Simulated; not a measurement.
# Transmission past a defect: armchair graphene nanoribbon (N = 4, H edges), Pt in place of one edge or surface C, part 3 of 4

Wanted: the relaxed defect and the transmission past it, beside the channels of the perfect wire.

DFT PBE, plane waves, PAW; relaxation of a wire's period (the session's first sound run).

So far. Step 2 (Relaxing the period): The cell's length comes to 4.324 Å with spin left out. Step 3 (The perfect wire): At the computed energy nearest the Fermi level there are 0 channels a spin; the gap is 2.46 eV.

### Step 4. Relaxing the junction

This step: DFT PBE, plane waves, PAW; relaxation of a junction in a wire, ends held.

System of this step: armchair graphene nanoribbon (N = 4, H edges), Pt in place of one edge or surface C. The cell holds 84 atoms: 55 C, 28 H and 1 Pt. Its edges and angles: a = 12.543 Å, b = 7.000 Å, c = 30.267 Å, α = 90.0°, β = 90.0°, γ = 90.0°. Regions: held atoms, 48 atoms (32 C and 16 H); free atoms, 36 atoms (23 C, 12 H and 1 Pt). Vacuum lies along a and b. The structure's axis is c.

36 atoms at the defect are free to relax, while 48 stay where the perfect wire has them, so that the ends still repeat as a lead. The cutoff is set under the files' recommended one to save time.

Contents of input.yaml:

```yaml
crystal:
  lattice:
    - [12.543, 0.0, 0.0]
    - [0.0, 7.0, 0.0]
    - [0.0, 0.0, 30.2674500853]
  atoms:
    - { symbol: C, position: [0.354757898, 0.5, 0.001179639] }
    - { symbol: C, position: [0.548978842, 0.5, 0.999903585] }
    - { symbol: C, position: [0.354757898, 0.5, 0.046439409] }
    - { symbol: C, position: [0.548978842, 0.5, 0.047715463] }
    - { symbol: H, position: [0.721727157, 0.5, 0.055671512] }
    - { symbol: H, position: [0.27823797, 0.5, 0.063376107] }
    - { symbol: C, position: [0.450986285, 0.5, 0.071332156] }
    - { symbol: C, position: [0.645207229, 0.5, 0.07260821] }
    - { symbol: C, position: [0.450986285, 0.5, 0.119144034] }
    - { symbol: C, position: [0.645207229, 0.5, 0.11786798] }
    - { symbol: H, position: [0.27823797, 0.5, 0.127100083] }
    - { symbol: H, position: [0.721727157, 0.5, 0.134804679] }
    - { symbol: C, position: [0.354757898, 0.5, 0.144036782] }
    - { symbol: C, position: [0.548978842, 0.5, 0.142760728] }
    - { symbol: C, position: [0.354757898, 0.5, 0.189296552] }
    - { symbol: C, position: [0.548978842, 0.5, 0.190572605] }
    - { symbol: H, position: [0.721727157, 0.5, 0.198528655] }
    - { symbol: H, position: [0.27823797, 0.5, 0.20623325] }
    - { symbol: C, position: [0.450986285, 0.5, 0.214189299] }
    - { symbol: C, position: [0.645207229, 0.5, 0.215465353] }
    - { symbol: C, position: [0.450986285, 0.5, 0.262001177] }
    - { symbol: C, position: [0.645207229, 0.5, 0.260725123] }
    - { symbol: H, position: [0.27823797, 0.5, 0.269957226] }
    - { symbol: H, position: [0.721727157, 0.5, 0.277661821] }
    - { symbol: C, position: [0.354757898, 0.5, 0.286893925] }
    - { symbol: C, position: [0.548978842, 0.5, 0.285617871] }
    - { symbol: C, position: [0.354757898, 0.5, 0.332153694] }
    - { symbol: C, position: [0.548978842, 0.5, 0.333429748] }
    - { symbol: H, position: [0.721727157, 0.5, 0.341385798] }
    - { symbol: H, position: [0.27823797, 0.5, 0.349090393] }
    - { symbol: C, position: [0.450986285, 0.5, 0.357046442] }
    - { symbol: C, position: [0.645207229, 0.5, 0.358322496] }
    - { symbol: C, position: [0.450986285, 0.5, 0.40485832] }
    - { symbol: C, position: [0.645207229, 0.5, 0.403582266] }
    - { symbol: H, position: [0.27823797, 0.5, 0.412814369] }
    - { symbol: H, position: [0.721727157, 0.5, 0.420518964] }
    - { symbol: C, position: [0.354757898, 0.5, 0.429751067] }
    - { symbol: C, position: [0.548978842, 0.5, 0.428475014] }
    - { symbol: C, position: [0.354757898, 0.5, 0.475010837] }
    - { symbol: C, position: [0.548978842, 0.5, 0.476286891] }
    - { symbol: H, position: [0.721727157, 0.5, 0.484242941] }
    - { symbol: H, position: [0.27823797, 0.5, 0.491947536] }
    - { symbol: C, position: [0.450986285, 0.5, 0.499903585] }
    - { symbol: Pt, position: [0.645207229, 0.571428571, 0.501179639], spin: 0.6 }
    - { symbol: C, position: [0.450986285, 0.5, 0.547715463] }
    - { symbol: C, position: [0.645207229, 0.5, 0.546439409] }
    - { symbol: H, position: [0.27823797, 0.5, 0.555671512] }
    - { symbol: H, position: [0.721727157, 0.5, 0.563376107] }
    - { symbol: C, position: [0.354757898, 0.5, 0.57260821] }
    - { symbol: C, position: [0.548978842, 0.5, 0.571332156] }
    - { symbol: C, position: [0.354757898, 0.5, 0.61786798] }
    - { symbol: C, position: [0.548978842, 0.5, 0.619144034] }
    - { symbol: H, position: [0.721727157, 0.5, 0.627100083] }
    - { symbol: H, position: [0.27823797, 0.5, 0.634804679] }
    - { symbol: C, position: [0.450986285, 0.5, 0.642760728] }
    - { symbol: C, position: [0.645207229, 0.5, 0.644036782] }
    - { symbol: C, position: [0.450986285, 0.5, 0.690572605] }
    - { symbol: C, position: [0.645207229, 0.5, 0.689296552] }
    - { symbol: H, position: [0.27823797, 0.5, 0.698528655] }
    - { symbol: H, position: [0.721727157, 0.5, 0.70623325] }
    - { symbol: C, position: [0.354757898, 0.5, 0.715465353] }
    - { symbol: C, position: [0.548978842, 0.5, 0.714189299] }
    - { symbol: C, position: [0.354757898, 0.5, 0.760725123] }
    - { symbol: C, position: [0.548978842, 0.5, 0.762001177] }
    - { symbol: H, position: [0.721727157, 0.5, 0.769957226] }
    - { symbol: H, position: [0.27823797, 0.5, 0.777661821] }
    - { symbol: C, position: [0.450986285, 0.5, 0.785617871] }
    - { symbol: C, position: [0.645207229, 0.5, 0.786893925] }
    - { symbol: C, position: [0.450986285, 0.5, 0.833429748] }
    - { symbol: C, position: [0.645207229, 0.5, 0.832153694] }
    - { symbol: H, position: [0.27823797, 0.5, 0.841385798] }
    - { symbol: H, position: [0.721727157, 0.5, 0.849090393] }
    - { symbol: C, position: [0.354757898, 0.5, 0.858322496] }
    - { symbol: C, position: [0.548978842, 0.5, 0.857046442] }
    - { symbol: C, position: [0.354757898, 0.5, 0.903582266] }
    - { symbol: C, position: [0.548978842, 0.5, 0.90485832] }
    - { symbol: H, position: [0.721727157, 0.5, 0.912814369] }
    - { symbol: H, position: [0.27823797, 0.5, 0.920518964] }
    - { symbol: C, position: [0.450986285, 0.5, 0.928475014] }
    - { symbol: C, position: [0.645207229, 0.5, 0.929751067] }
    - { symbol: C, position: [0.450986285, 0.5, 0.976286891] }
    - { symbol: C, position: [0.645207229, 0.5, 0.975010837] }
    - { symbol: H, position: [0.27823797, 0.5, 0.984242941] }
    - { symbol: H, position: [0.721727157, 0.5, 0.991947536] }
magnetization:
  spin_polarized: true
kpoints:
  mp_grid: { grid: [1, 1, 1] }
scf:
  occupations: { method: fermi_dirac, width: 0.1 }
hamiltonian:
  xc: pbe
relax:
  constraints:
    - { sites: [0, 1, 2, 3, 4, 5, 6, 7, 8, 9, 10, 11, 12, 13, 14, 15, 16, 17, 18, 19, 20, 21, 22, 23, 60, 61, 62, 63, 64, 65, 66, 67, 68, 69, 70, 71, 72, 73, 74, 75, 76, 77, 78, 79, 80, 81, 82, 83] }
  f_tol: 0.07
  max_steps: 30
basis:
  ecutwfc: "340 eV"
```

Command:

```sh
$ dft run input.yaml --threads 8 --pin off --max-ram 16384MiB --backend cpu --events-out ev --progress --plain --runs-dir out
```

Numbers of over 12 decimals in the logs are rounded to 6 here.

The log of the run:

```text
[...]
Crystal: 84 atoms, lattice volume = 2657.512 Å³
Basis set: ecut = 340 eV, 37915 PW (Γ), exchange–correlation on 160×90×384 points (8 copies of the dense FFT grid, shifted against one another)
Bands: 218, of which v1, the nominal top of the filled ones, is band 133 counted from 1 (132 counted from 0)
Symmetry: 1 space group operations
[...]
k-points: 1
[...]
Starting moments: Σ|m| = 0.6 μB on 1 of 84 sites
[...]
SCF iter   1: F=—  HF=-26801.240180 eV  |F-HF|=—  |Δ(HF+E_count)|=         —  Δρ=3.57e-2 (↑3.57e-2 ↓3.48e-2)  dr2=1.68e2  dr2_m=1.52e-1  M=0.112 μB ∫|m|=0.186 μB  β_m=0.30  ethr=3.10e-3  ⟨swp⟩=6.5  Hψ=2177  notcnv=0  defer=80
[...]
spin=Collinear: LDOS preconditioning applied to the charge; magnetization (m = ρ↑ − ρ↓) channel mixes plain (no charge-response kernel on spin).
SCF iter   2: F=—  HF=-26766.501700 eV  |F-HF|=—  |Δ(HF+E_count)|=    3.47e1  Δρ=2.20e-2 (↑2.20e-2 ↓2.14e-2)  dr2=6.05e1  dr2_m=8.06e-2  M=0.078 μB ∫|m|=0.274 μB  β_m=0.30  ethr=3.10e-3  ⟨swp⟩=3.0  Hψ=821  notcnv=0  defer=132
[...]
spin=Collinear: Resta preconditioning applied to the charge; magnetization (m = ρ↑ − ρ↓) channel mixes plain (no charge-response kernel on spin).
SCF iter   3: F=—  HF=-26748.367825 eV  |F-HF|=—  |Δ(HF+E_count)|=    1.81e1  Δρ=6.72e-3 (↑6.72e-3 ↓6.35e-3)  dr2=4.57e0  dr2_m=4.90e-2  M=0.026 μB ∫|m|=0.084 μB  β_m=0.30  ethr=3.10e-3  ⟨swp⟩=5.0  Hψ=1268  notcnv=0  defer=122
[...]
SCF iter   7: F=—  HF=-26747.984484 eV  |F-HF|=—  |Δ(HF+E_count)|=   3.50e-2  Δρ=5.29e-4 (↑5.29e-4 ↓5.16e-4)  dr2=6.42e-3  dr2_m=3.79e-3  M=0.000 μB ∫|m|=0.023 μB  β_m=0.30  ethr=1.27e-5  ⟨swp⟩=2.5  Hψ=819  notcnv=0  defer=118
[...]
spin-set hold released at iteration 7 (site moments contracting): the magnetisation degrees of freedom join the quasi-Newton model from the next iteration; the mixer history was flushed
SCF iter   8: F=—  HF=-26747.988180 eV  |F-HF|=—  |Δ(HF+E_count)|=   3.70e-3  Δρ=3.74e-4 (↑3.74e-4 ↓3.69e-4)  dr2=2.85e-3  dr2_m=1.98e-3  M=0.000 μB ∫|m|=0.018 μB  β_m=0.62  ethr=2.41e-6  ⟨swp⟩=1.0  Hψ=376  notcnv=0  defer=118
[...]
SCF iter  12: F=-26747.993224 eV  HF=-26747.993224 eV  |F-HF|=1.40e-7  |Δ(HF+E_count)|=   5.21e-7  Δρ=4.42e-6 (↑4.42e-6 ↓3.96e-6)  dr2=1.53e-6  dr2_m=2.12e-7  M=0.000 μB ∫|m|=0.002 μB  ethr=4.91e-9  ⟨swp⟩=3.0  Hψ=863  notcnv=0
WARN: the starting moments were not kept: the SCF closed with an absolute magnetisation of 1.8e-3 μB, where they sum to 0.6 μB in size (1 site). That is at most 0.1 of that sum. Measured as dr2_m measures the in/out step, that magnetisation stands 1.0e-7 eV from none, at or under the dr2_threshold of 1.0e-4 eV: it is no larger than a step whose dr2_m would equal this threshold. The system may hold no moment; this SCF [...]
SCF 1 converged in 12 iterations: F = -26747.993224 eV  dr2 = 1.53e-6
[...]
relax step   1: F+E_penalty+E_count = -26747.99322383 eV  Δ(F+E_penalty+E_count) = +0.000e0 eV  max|allowed force component| = 3.192e1 eV/Å  Δτ_max = 0.0000 Å  (12 SCF iters, dr2 threshold 1.00e-4 eV, accepted)
[...]
Starting moments: Σ|m| = 0.6 μB on 1 of 84 sites; this step starts from the density that it was given
[...]
SCF iter   8: F=-26757.442245 eV  HF=-26757.442245 eV  |F-HF|=8.81e-7  |Δ(HF+E_count)|=   3.27e-6  Δρ=5.72e-6 (↑5.67e-6 ↓5.72e-6)  dr2=3.03e-6  dr2_m=1.79e-7  M=0.000 μB ∫|m|=0.001 μB  ethr=4.17e-9  ⟨swp⟩=1.5  Hψ=996  notcnv=0
the starting moments were not kept: the SCF closed with an absolute magnetisation of 9.9e-4 μB, where they sum to 0.6 μB in size (1 site). That is at most 0.1 of that sum. Measured as dr2_m measures the in/out step, that magnetisation stands 5.2e-8 eV from none, at or under the dr2_threshold of 1.0e-4 eV: it is no larger than a step whose dr2_m would equal this threshold.
SCF 2 converged in 8 iterations: F = -26757.442245 eV  dr2 = 3.03e-6
[...]
relax step   2: F+E_penalty+E_count = -26757.44224462 eV  Δ(F+E_penalty+E_count) = -9.449e0 eV  max|allowed force component| = 9.971e0 eV/Å  Δτ_max = 0.1947 Å  (8 SCF iters, dr2 threshold 1.00e-4 eV, accepted)
SCF iter   1: F=—  HF=-26759.658735 eV  |F-HF|=—  |Δ(HF+E_count)|=         —  Δρ=3.56e-3 (↑3.56e-3 ↓3.43e-3)  dr2=5.42e-1  dr2_m=1.63e-2  M=0.004 μB ∫|m|=0.034 μB  β_m=0.30  ethr=1.32e-3  ⟨swp⟩=5.0  Hψ=1345  notcnv=0  defer=88
[...]
SCF iter   9: F=-26759.545219 eV  HF=-26759.545219 eV  |F-HF|=3.12e-7  |Δ(HF+E_count)|=   1.48e-6  Δρ=3.95e-6 (↑3.57e-6 ↓3.95e-6)  dr2=4.94e-7  dr2_m=1.98e-7  M=0.000 μB ∫|m|=0.002 μB  ethr=1.65e-9  ⟨swp⟩=1.0  Hψ=988  notcnv=0
[...]
SCF 3 converged in 9 iterations: F = -26759.545219 eV  dr2 = 4.94e-7
relax step   3: F+E_penalty+E_count = -26759.54521930 eV  Δ(F+E_penalty+E_count) = -2.103e0 eV  max|allowed force component| = 2.945e0 eV/Å  Δτ_max = 0.1910 Å  (9 SCF iters, dr2 threshold 1.00e-4 eV, accepted)
[... from here on, the SCF cycles and remarks between the steps are left out ...]
relax step   4: F+E_penalty+E_count = -26760.08123704 eV  Δ(F+E_penalty+E_count) = -5.360e-1 eV  max|allowed force component| = 1.048e0 eV/Å  Δτ_max = 0.1999 Å  (10 SCF iters, dr2 threshold 1.00e-4 eV, accepted)
relax step   5: F+E_penalty+E_count = -26760.30864437 eV  Δ(F+E_penalty+E_count) = -2.274e-1 eV  max|allowed force component| = 6.833e-1 eV/Å  Δτ_max = 0.2000 Å  (10 SCF iters, dr2 threshold 9.58e-5 eV, accepted)
relax step   6: F+E_penalty+E_count = -26760.48862504 eV  Δ(F+E_penalty+E_count) = -1.800e-1 eV  max|allowed force component| = 5.994e-1 eV/Å  Δτ_max = 0.1941 Å  (11 SCF iters, dr2 threshold 5.91e-5 eV, accepted)
relax step   7: F+E_penalty+E_count = -26760.67486767 eV  Δ(F+E_penalty+E_count) = -1.862e-1 eV  max|allowed force component| = 9.007e-1 eV/Å  Δτ_max = 0.1907 Å  (10 SCF iters, dr2 threshold 1.00e-4 eV, accepted)
relax step   8: F+E_penalty+E_count = -26760.89778300 eV  Δ(F+E_penalty+E_count) = -2.229e-1 eV  max|allowed force component| = 8.456e-1 eV/Å  Δτ_max = 0.1950 Å  (10 SCF iters, dr2 threshold 1.00e-4 eV, accepted)
relax step   9: F+E_penalty+E_count = -26761.11504446 eV  Δ(F+E_penalty+E_count) = -2.173e-1 eV  max|allowed force component| = 7.258e-1 eV/Å  Δτ_max = 0.1950 Å  (9 SCF iters, dr2 threshold 1.00e-4 eV, accepted)
[...]
atom  11  H     -0.04254638     0.00093285    -0.02254544
  atom  12  H      0.04008404    -0.00024881     0.02445043
  atom  13  C      0.02270603     0.00086744    -0.01880709
  atom  14  C     -0.00959486    -0.00097560     0.00464013
  atom  15  C      0.02995883    -0.00451690     0.01040451
  atom  16  C     -0.01489134     0.00761857     0.00039742
  atom  17  H      0.04246471    -0.00879980    -0.02358055
  atom  18  H     -0.03978130    -0.00073466     0.02394162
  atom  19  C      0.00981520     0.00899511    -0.01831906
  atom  20  C     -0.00527574    -0.00463083    -0.00838386
  atom  21  C     -0.03851506     0.00429296    -0.07476330
  atom  22  C      0.01860661     0.05557431    -0.08444790
  atom  23  H     -0.05929112    -0.01276658    -0.04718597
  atom  24  H      0.03141018    -0.01919411     0.01494069
  atom  25  C      0.00410910    -0.00210098     0.00783342
  atom  26  C     -0.00137414     0.00000651     0.01505645
  atom  27  C     -0.00244182     0.00170668    -0.00300546
  atom  28  C      0.00687151    -0.01133289     0.00290388
  atom  29  H     -0.00011317    -0.00943974     0.01221871
  atom  30  H      0.00166411     0.00245776    -0.00103253
  atom  31  C      0.00554339     0.00561110     0.00963059
  atom  32  C      0.00130782    -0.00413425     0.01600100
  atom  33  C     -0.00598919     0.00310099    -0.01773254
  atom  34  C     -0.02659041     0.00446308    -0.02518369
  atom  35  H      0.00719387    -0.00235102     0.00439108
  atom  36  H      0.01954086    -0.00624847     0.00283654
  atom  37  C      0.00095809    -0.00174325     0.00444599
  atom  38  C     -0.00786903    -0.01532369     0.00349570
  atom  39  C      0.00101872    -0.01235828    -0.00254738
  atom  40  C      0.02131952     0.03606313    -0.01347935
[...]
atom  73  C      0.02186323    -0.00103807    -0.01748772
  atom  74  C     -0.01358017     0.00307654     0.00349599
  atom  75  C      0.02949265    -0.00038007     0.00979034
  atom  76  C     -0.00364796     0.00034349     0.00365138
  atom  77  H      0.04270124    -0.00006858    -0.02260051
  atom  78  H     -0.04025936     0.00028674     0.02431953
  atom  79  C      0.01002487    -0.00048988     0.00129168
  atom  80  C     -0.02089599     0.00014663    -0.01663386
  atom  81  C      0.00322564     0.00012177     0.00499529
  atom  82  C     -0.02841158     0.00005786     0.00871743
  atom  83  H     -0.04264964     0.00001326    -0.02267221
  atom  84  H      0.04024248    -0.00003466     0.02439625
  max |Σ_I F_I| component: 7.89e-6 eV/Å
--- Relaxed structure (20 steps of the walk, 19 accepted, 0 SCFs on fresh bases) ---
  F+E_penalty+E_count = -26761.68153055 eV   max|allowed force component| = 5.606e-2 eV/Å
  atoms:
    - { symbol: C, position: [0.354757898, 0.500000, 0.001179639] }
    - { symbol: C, position: [0.548978842, 0.500000, 0.999903585] }
    - { symbol: C, position: [0.354757898, 0.500000, 0.046439409] }
    - { symbol: C, position: [0.548978842, 0.500000, 0.047715463] }
    - { symbol: H, position: [0.721727157, 0.500000, 0.055672] }
    - { symbol: H, position: [0.27823797, 0.500000, 0.063376107] }
    - { symbol: C, position: [0.450986, 0.500000, 0.071332156] }
    - { symbol: C, position: [0.645207229, 0.500000, 0.072608] }
    - { symbol: C, position: [0.450986, 0.500000, 0.119144034] }
    - { symbol: C, position: [0.645207229, 0.500000, 0.11786798] }
    - { symbol: H, position: [0.27823797, 0.500000, 0.127100083] }
    - { symbol: H, position: [0.721727157, 0.500000, 0.134804679] }
    - { symbol: C, position: [0.354757898, 0.500000, 0.144037] }
    - { symbol: C, position: [0.548978842, 0.500000, 0.142760728] }
    - { symbol: C, position: [0.354757898, 0.500000, 0.189296552] }
    - { symbol: C, position: [0.548978842, 0.500000, 0.190573] }
    - { symbol: H, position: [0.721727157, 0.500000, 0.198529] }
    - { symbol: H, position: [0.27823797, 0.500000, 0.206233] }
    - { symbol: C, position: [0.450986, 0.500000, 0.214189299] }
    - { symbol: C, position: [0.645207229, 0.500000, 0.215465353] }
    - { symbol: C, position: [0.450986, 0.500000, 0.262001177] }
    - { symbol: C, position: [0.645207229, 0.500000, 0.260725123] }
    - { symbol: H, position: [0.27823797, 0.500000, 0.269957226] }
    - { symbol: H, position: [0.721727157, 0.500000, 0.277661821] }
    - { symbol: C, position: [0.354778, 0.498523, 0.286816] }
    - { symbol: C, position: [0.549003, 0.500818, 0.285534] }
    - { symbol: C, position: [0.354921, 0.494075, 0.332068] }
    - { symbol: C, position: [0.549303, 0.500754, 0.333218] }
    - { symbol: H, position: [0.722271, 0.522167, 0.340595] }
    - { symbol: H, position: [0.278571, 0.490851, 0.349226] }
    - { symbol: C, position: [0.451307, 0.493407, 0.356723] }
    - { symbol: C, position: [0.646368, 0.508181, 0.357766] }
    - { symbol: C, position: [0.451222, 0.484752, 0.404438] }
    - { symbol: C, position: [0.646502, 0.499808, 0.402874] }
    - { symbol: H, position: [0.278796, 0.480447, 0.413798] }
    - { symbol: H, position: [0.722035, 0.508872, 0.421028] }
    - { symbol: C, position: [0.356455, 0.477661, 0.429925] }
    - { symbol: C, position: [0.550062, 0.483758, 0.427561] }
    - { symbol: C, position: [0.359512, 0.469741, 0.475272] }
    - { symbol: C, position: [0.552289, 0.465513, 0.474524] }
    - { symbol: H, position: [0.781144, 0.217288, 0.501591] }
    - { symbol: H, position: [0.283728, 0.468611, 0.492898] }
    - { symbol: C, position: [0.457232, 0.463704, 0.499268] }
    - { symbol: Pt, position: [0.693030, 0.391759, 0.499988] }
    - { symbol: C, position: [0.457643, 0.464495, 0.547567] }
    - { symbol: C, position: [0.651747, 0.520989, 0.550024] }
    - { symbol: H, position: [0.286099, 0.432299, 0.554682] }
    - { symbol: H, position: [0.712101, 0.619276, 0.563416] }
    - { symbol: C, position: [0.361343, 0.453353, 0.572000] }
    - { symbol: C, position: [0.553507, 0.489874, 0.572292] }
    - { symbol: C, position: [0.358456, 0.467060, 0.617361] }
    - { symbol: C, position: [0.550851, 0.497907, 0.619873] }
    - { symbol: H, position: [0.723383, 0.500368, 0.627413] }
    - { symbol: H, position: [0.281205, 0.455492, 0.633657] }
    - { symbol: C, position: [0.452304, 0.490082, 0.642946] }
    - { symbol: C, position: [0.647083, 0.502934, 0.644658] }
    - { symbol: C, position: [0.451119, 0.497126, 0.690667] }
    - { symbol: C, position: [0.645998, 0.502966, 0.689853] }
    - { symbol: H, position: [0.278298, 0.501202, 0.698347] }
    - { symbol: H, position: [0.722057, 0.504251, 0.707220] }
    - { symbol: C, position: [0.354757898, 0.500000, 0.715465] }
[...]
- { symbol: H, position: [0.721727157, 0.500000, 0.769957226] }
    - { symbol: H, position: [0.27823797, 0.500000, 0.777662] }
    - { symbol: C, position: [0.450986, 0.500000, 0.785618] }
    - { symbol: C, position: [0.645207229, 0.500000, 0.786894] }
    - { symbol: C, position: [0.450986, 0.500000, 0.833429748] }
    - { symbol: C, position: [0.645207229, 0.500000, 0.832153694] }
    - { symbol: H, position: [0.27823797, 0.500000, 0.841385798] }
    - { symbol: H, position: [0.721727157, 0.500000, 0.849090] }
    - { symbol: C, position: [0.354757898, 0.500000, 0.858322496] }
    - { symbol: C, position: [0.548978842, 0.500000, 0.857046442] }
    - { symbol: C, position: [0.354757898, 0.500000, 0.903582266] }
    - { symbol: C, position: [0.548978842, 0.500000, 0.904858] }
    - { symbol: H, position: [0.721727157, 0.500000, 0.912814369] }
    - { symbol: H, position: [0.27823797, 0.500000, 0.920518964] }
    - { symbol: C, position: [0.450986, 0.500000, 0.928475014] }
    - { symbol: C, position: [0.645207229, 0.500000, 0.929751067] }
    - { symbol: C, position: [0.450986, 0.500000, 0.976286891] }
    - { symbol: C, position: [0.645207229, 0.500000, 0.975010837] }
    - { symbol: H, position: [0.27823797, 0.500000, 0.984242941] }
    - { symbol: H, position: [0.721727157, 0.500000, 0.991947536] }
[key lines of the parts left out:]
SCF converged after 14 iterations
Magnetization: 0.0000 μB (133.0000 up, 133.0000 down)
Free energy (F): -26761.681531 eV
Fermi energy:    -1.899490 eV
```

It took 4.4 min on 8 threads of Arm Neoverse V1, shared host; peak memory 2.8 GiB.

(Continued in part 4 of 4.)

[Logs are printed without paths, hosts, clocks, repeated set-up lines and the standing remarks that a program may print on its own settings, such as how far it seeks lower states.]

[Hosts, paths, dates, database ids (printed as entryN), source tags and the programs' standing remarks are cut or masked in the printed files.]
